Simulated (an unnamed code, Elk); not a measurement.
# How Fe2SbAs (model structure) absorbs and reflects light, part 3 of 3

Aim: the dielectric function of Fe2SbAs (model structure), and the optical constants that follow from it. The cell was made here by substitution or stacking, whether or not such a phase is known. It was built so: 1 of the 2 Sb atoms of the cell replaced by As in the P6_3/mmc structure of FeSb. The cell is first relaxed with the unnamed code.

Elk 11.2.3 (patched build); DFT, PBEsol, all-electron APW+lo, Dirac cores, scalar-relativistic bands, independent-particle optical response without local fields.

So far. Step 3 (Ground state): There are states at the Fermi level within the smearing, so the occupations stay smeared and the carriers get a Drude term.

## Step 4: Independent particles

With the density converged, the vertical transitions are summed over the zone.

This step: DFT, PBEsol, all-electron APW+lo, Dirac cores, scalar-relativistic bands, independent-particle optical response without local fields (Elk 11.2.3 (patched build)).

File elk.in:

```
tasks
  121

optcomp
  1 1
  3 3

intraband
  .true.

xctype
  22

nempty
  10

lorbcnd
  .true.

rgkmax
  7.0

spinpol
  .true.

reducebf
  0.5

swidth
  0.0036749

wplot
  400 100 0
  0.0 1.10248

sppath
  './'

avec
  7.1012087565 0.0000000053 0.0000000000
  -3.5506043828 6.1498271780 0.0000000000
  0.0000000000 0.0000000000 9.3117143737

atoms
  3
  'Sb.in'
  1
  0.3333333333 0.6666666667 0.2500000000   0.000 0.000 0.000
  'As.in'
  1
  0.6666666667 0.3333333333 0.7500000000   0.000 0.000 0.000
  'Fe.in'
  2
  1.0000000000 1.0000000000 0.5168750104   0.000 0.000 0.001
  0.0000000000 0.0000000000 0.9831249896   0.000 0.000 0.001

ngridk
  6 6 4
```

Command:

```console
> OMP_NUM_THREADS=2 elk
```

What it wrote:

```text
┌─────────────────────────────────┐
│ Elk code version 11.2.3 started │
└─────────────────────────────────┘

Info(readinput): the functional depends on the density's gradient
 muffin-tin radial points multiplied by    2.00000
 (not where nrmtscf is given)

┌────────────────────┐
│ Current task : 121 │
└────────────────────┘
Info(checkmt): changed muffin-tin radius of species 1 (Sb) from   2.6000 to   2.5991
Info(checkmt): changed muffin-tin radius of species 3 (Fe) from   2.4000 to   2.1451

Info(findsymcrys): atomic basis shift (lattice) :
  0.6666666667      0.3333333333      0.7500000000
See GEOMETRY.OUT for new atomic positions

Warning(init1): few empty states an atom for a second variation :    10.00000000
 they are its basis, with spin, DFT+U, afieldc (12 by default), in Hartree-Fock and RDMFT; 30 and more for pressures

Info(dielectric):
 dielectric tensor written to EPSILON_ij.OUT
 optical conductivity written to SIGMA_ij.OUT
 plasma frequency written to PLASMA_ij.OUT
 for components
  i = 1, j = 1
  i = 3, j = 3

┌──────────────────┐
│ Elk code stopped │
└──────────────────┘
```

Read-outs, printed or worked out from the files:

```
centre of weight of the strongest loss peak in the window : 21.50 eV
Drude plasma energy, first axis                           : 4.739 eV
```

The Im ε has structure finer than the step of the table below, so its rows give means over 1 eV, whole bins alone (the curve runs from 0.3 to 29.9 eV). Peaks (eV: height): E ∥ x 1.5: 24.7, 4.0: 20.5; E ∥ z 0.7: 63.3, 4.7: 20.8.

Sum at mesh points, not converged in k. The Im ε by photon energy; means over each step:

| photon energy (eV) | E ∥ x | E ∥ z |
| --- | --- | --- |
| 1 | 40.1 | 45.0 |
| 2 | 16.1 | 11.1 |
| 3 | 13.2 | 10.4 |
| 4 | 17.7 | 16.3 |
| 5 | 12.0 | 14.4 |
| 6 | 6.17 | 9.07 |
| 7 | 4.70 | 5.70 |
| 8 | 5.14 | 4.87 |
| 9 | 4.91 | 4.64 |
| 10 | 3.14 | 2.77 |
| 11 | 3.37 | 2.91 |
| 12 | 1.96 | 2.38 |
| 13 | 1.42 | 1.45 |
| 14 | 1.04 | 1.14 |
| 15 | 0.974 | 1.24 |
| 16 | 0.803 | 0.934 |
| 17 | 0.668 | 0.695 |
| 18 | 0.598 | 0.727 |
| 19 | 0.518 | 0.525 |
| 20 | 0.411 | 0.440 |
| 21 | 0.362 | 0.438 |
| 22 | 0.333 | 0.347 |
| 23 | 0.291 | 0.337 |
| 24 | 0.282 | 0.265 |
| 25 | 0.222 | 0.194 |
| 26 | 0.216 | 0.210 |
| 27 | 0.209 | 0.189 |
| 28 | 0.197 | 0.224 |
| 29 | 0.228 | 0.229 |

Values under 1 per cm are given as 1; sum at mesh points, not converged in k. The absorption coefficient by photon energy:

| photon energy (eV) | E ∥ x (1/cm) | E ∥ z (1/cm) |
| --- | --- | --- |
| 0.97 | 5.1e5 | 4.8e5 |
| 2.02 | 5.9e5 | 4.4e5 |
| 3.00 | 6.2e5 | 5.9e5 |
| 3.98 | 1.2e6 | 8.6e5 |
| 5.03 | 1.6e6 | 1.8e6 |
| 6.00 | 1.5e6 | 1.5e6 |
| 6.97 | 1.1e6 | 1.5e6 |
| 8.03 | 1.4e6 | 1.6e6 |
| 9.00 | 1.8e6 | 1.9e6 |
| 9.97 | 1.6e6 | 1.8e6 |
| 11.03 | 2.0e6 | 1.6e6 |
| 12.00 | 1.9e6 | 1.8e6 |
| 12.97 | 1.9e6 | 1.8e6 |
| 14.03 | 1.5e6 | 1.6e6 |
| 15.00 | 1.6e6 | 1.8e6 |
| 15.97 | 1.6e6 | 1.5e6 |
| 17.02 | 1.3e6 | 1.1e6 |
| 18.00 | 1.3e6 | 1.5e6 |
| 18.98 | 1.2e6 | 1.2e6 |
| 20.02 | 1.0e6 | 9.8e5 |
| 21.00 | 8.1e5 | 1.0e6 |
| 21.98 | 6.6e5 | 8.2e5 |
| 23.02 | 5.8e5 | 7.1e5 |
| 24.00 | 5.9e5 | 5.0e5 |
| 24.98 | 4.6e5 | 3.8e5 |
| 26.02 | 4.5e5 | 4.8e5 |
| 27.00 | 4.0e5 | 3.0e5 |
| 27.98 | 3.8e5 | 4.1e5 |
| 29.02 | 4.2e5 | 4.7e5 |

The loss function −Im 1/ε at q → 0 has structure finer than the step of the table below, so its rows give means over 0.5 eV, whole bins alone (the curve runs from 0.3 to 29.9 eV). Peaks (eV: height): E ∥ x 21.00: 2.95, 21.82: 3.17, 22.50: 2.75, 23.77: 2.07; E ∥ z 17.10: 1.53, 19.20: 1.94, 19.88: 2.52, 20.70: 2.51, 22.05: 3.30, 22.80: 2.54, 23.85: 3.15.

Sum at mesh points, not converged in k. The loss function −Im 1/ε at q → 0 by energy loss; means over each step:

| energy loss (eV) | E ∥ x | E ∥ z |
| --- | --- | --- |
| 1.0 | 0.0237 | 0.0222 |
| 1.5 | 0.0436 | 0.0410 |
| 2.0 | 0.0640 | 0.100 |
| 2.5 | 0.0776 | 0.0764 |
| 3.0 | 0.0672 | 0.0671 |
| 3.5 | 0.0563 | 0.0497 |
| 4.0 | 0.0512 | 0.0523 |
| 4.5 | 0.0572 | 0.0527 |
| 5.0 | 0.0683 | 0.0581 |
| 5.5 | 0.0870 | 0.0971 |
| 6.0 | 0.103 | 0.0961 |
| 6.5 | 0.158 | 0.105 |
| 7.0 | 0.188 | 0.141 |
| 7.5 | 0.202 | 0.162 |
| 8.0 | 0.188 | 0.176 |
| 8.5 | 0.183 | 0.182 |
| 9.0 | 0.180 | 0.166 |
| 9.5 | 0.157 | 0.174 |
| 10.0 | 0.241 | 0.228 |
| 10.5 | 0.251 | 0.308 |
| 11.0 | 0.191 | 0.277 |
| 11.5 | 0.206 | 0.250 |
| 12.0 | 0.240 | 0.267 |
| 12.5 | 0.282 | 0.271 |
| 13.0 | 0.295 | 0.301 |
| 13.5 | 0.340 | 0.419 |
| 14.0 | 0.499 | 0.541 |
| 14.5 | 0.537 | 0.621 |
| 15.0 | 0.596 | 0.522 |
| 15.5 | 0.658 | 0.618 |
| 16.0 | 0.674 | 0.657 |
| 16.5 | 0.894 | 0.732 |
| 17.0 | 1.16 | 1.29 |
| 17.5 | 1.12 | 0.972 |
| 18.0 | 1.28 | 0.972 |
| 18.5 | 1.51 | 1.31 |
| 19.0 | 1.62 | 1.66 |
| 19.5 | 2.03 | 1.79 |
| 20.0 | 2.38 | 2.31 |
| 20.5 | 2.53 | 2.21 |
| 21.0 | 2.79 | 2.27 |
| 21.5 | 2.56 | 2.38 |
| 22.0 | 2.68 | 2.95 |
| 22.5 | 2.49 | 2.33 |
| 23.0 | 2.10 | 2.31 |
| 23.5 | 1.86 | 2.25 |
| 24.0 | 1.90 | 2.40 |
| 24.5 | 1.65 | 1.86 |
| 25.0 | 1.37 | 1.44 |
| 25.5 | 1.05 | 0.993 |
| 26.0 | 1.04 | 1.02 |
| 26.5 | 0.835 | 0.855 |
| 27.0 | 0.757 | 0.623 |
| 27.5 | 0.694 | 0.664 |
| 28.0 | 0.609 | 0.649 |
| 28.5 | 0.582 | 0.653 |
| 29.0 | 0.558 | 0.630 |
| 29.5 | 0.646 | 0.606 |

The reflectivity at normal incidence has structure finer than the step of the table below, so its rows give means over 0.5 eV, whole bins alone (the curve runs from 0.3 to 29.9 eV). Peaks (eV: height): E ∥ x 5.92: 61.8, 9.45: 52.6, 13.43: 54.9, 16.27: 47.8, 17.55: 37.3; E ∥ z 5.10: 63.7, 6.22: 55.6, 8.18: 45.9, 9.75: 51.9, 11.78: 50.6, 13.35: 55.7, 16.27: 46.5.

Sum at mesh points, not converged in k. Table of reflectivity at normal incidence by photon energy; means over each step:

| photon energy (eV) | E ∥ x (%) | E ∥ z (%) |
| --- | --- | --- |
| 1.0 | 72.8 | 67.1 |
| 1.5 | 60.2 | 64.6 |
| 2.0 | 51.1 | 42.9 |
| 2.5 | 42.4 | 34.8 |
| 3.0 | 41.1 | 38.1 |
| 3.5 | 45.0 | 39.8 |
| 4.0 | 50.8 | 45.7 |
| 4.5 | 56.2 | 51.2 |
| 5.0 | 57.2 | 58.2 |
| 5.5 | 55.5 | 49.1 |
| 6.0 | 57.4 | 49.4 |
| 6.5 | 45.9 | 52.7 |
| 7.0 | 40.5 | 48.0 |
| 7.5 | 36.5 | 44.2 |
| 8.0 | 36.0 | 41.5 |
| 8.5 | 40.5 | 40.2 |
| 9.0 | 39.0 | 45.8 |
| 9.5 | 50.6 | 49.2 |
| 10.0 | 41.7 | 47.6 |
| 10.5 | 37.0 | 37.4 |
| 11.0 | 47.9 | 36.4 |
| 11.5 | 50.9 | 42.4 |
| 12.0 | 51.9 | 46.1 |
| 12.5 | 49.2 | 46.9 |
| 13.0 | 51.6 | 51.2 |
| 13.5 | 53.4 | 47.7 |
| 14.0 | 44.0 | 41.3 |
| 14.5 | 43.5 | 32.3 |
| 15.0 | 39.8 | 37.7 |
| 15.5 | 40.2 | 40.0 |
| 16.0 | 42.4 | 37.6 |
| 16.5 | 41.2 | 44.3 |
| 17.0 | 34.6 | 32.8 |
| 17.5 | 33.5 | 27.6 |
| 18.0 | 31.8 | 33.4 |
| 18.5 | 30.8 | 35.3 |
| 19.0 | 30.7 | 32.4 |
| 19.5 | 30.0 | 28.8 |
| 20.0 | 26.2 | 25.6 |
| 20.5 | 22.9 | 21.3 |
| 21.0 | 20.9 | 19.9 |
| 21.5 | 17.3 | 20.1 |
| 22.0 | 15.7 | 19.3 |
| 22.5 | 14.2 | 13.9 |
| 23.0 | 11.0 | 13.0 |
| 23.5 | 9.75 | 13.0 |
| 24.0 | 9.78 | 12.8 |
| 24.5 | 8.42 | 9.75 |
| 25.0 | 7.18 | 8.04 |
| 25.5 | 5.40 | 5.38 |
| 26.0 | 5.31 | 5.22 |
| 26.5 | 4.11 | 4.46 |
| 27.0 | 3.72 | 3.33 |
| 27.5 | 3.34 | 2.95 |
| 28.0 | 2.71 | 2.68 |
| 28.5 | 2.48 | 2.79 |
| 29.0 | 2.09 | 2.44 |
| 29.5 | 2.61 | 2.52 |

From ε follow the optical constants at some laser and lamp lines:

| wavelength (nm) | n x | k x | R (%) x | 1/α x | n z | k z | R (%) z | 1/α z |
| --- | --- | --- | --- | --- | --- | --- | --- | --- |
| 800 | 3.14 | 3.860 | 60.9 | 16 nm | 2.30 | 3.943 | 65.2 | 16 nm |
| 532 | 2.50 | 2.303 | 43.1 | 18 nm | 2.84 | 1.730 | 36.0 | 24 nm |
| 450 | 3.01 | 1.991 | 39.9 | 18 nm | 3.38 | 1.470 | 36.6 | 24 nm |
| 405 | 3.04 | 2.000 | 40.2 | 16 nm | 2.87 | 1.791 | 36.9 | 18 nm |
| 365 | 3.41 | 2.288 | 44.7 | 13 nm | 3.44 | 1.559 | 37.8 | 19 nm |
| 308 | 3.33 | 3.037 | 52.4 | 8.1 nm | 3.49 | 2.251 | 44.7 | 11 nm |
| 248 | 2.01 | 3.082 | 56.7 | 6.4 nm | 2.50 | 3.468 | 58.8 | 5.7 nm |

A polished face would reflect 41 % of daylight and look light grey (CIE x = 0.328, y = 0.331 under D65).

## Step 5: Summary of results

| Item | Value |
| --- | --- |
| Drude plasma energy, first axis | 4.74 eV |
| centre of weight of the strongest loss peak in the window, first axis | 21.5 eV |

What this shows: At this level (PBEsol, independent particles) Fe2SbAs is a metal with a Drude plasma energy of 4.7 eV along x and 3.7 eV along z. The mesh is too coarse to trust the carriers' weight, the reflectivity or the colour to better than tens of per cent. The cell shrank by 8.9 % in volume. Along x the bare Drude plasma energy is 4.7 eV; Re ε first rises through zero at 2.29 eV, far lower, because interband transitions screen the carriers. Im ε is 12 there, so the loss peak at that energy is weak. A polished face would reflect 41 % of daylight and look light grey (CIE x = 0.328, y = 0.331 under D65). The carriers' damping of 0.1 eV is typed, not computed; at 0.8 eV the carriers give 10 % of Im ε along the first axis; the rest comes from the sum over bands, which at low energy also holds close bands and the noise of the mesh. Spin-orbit coupling is left out although heavy atoms are present. The magnetic state comes from one start and need not be the lowest. The sum runs over mesh points 0.32 Å⁻¹ apart with no interpolation, so peaks are partly noise of the mesh, and the Drude plasma energy, a sum over the Fermi surface, isn't converged. Besides steps told in other documents, this task had 2 runs with a known fault of program or setting; those not told in a step above aren't shown.

[Machine, clock and banner lines and Python warnings are left out of the logs.]

[Logs are printed without paths, hosts, clocks, repeated set-up lines and the standing remarks that a program may print on its own settings, such as how far it seeks lower states.]

[Hosts, paths, dates, database ids (printed as entryN), source tags and the programs' standing remarks are cut or masked in the printed files.]
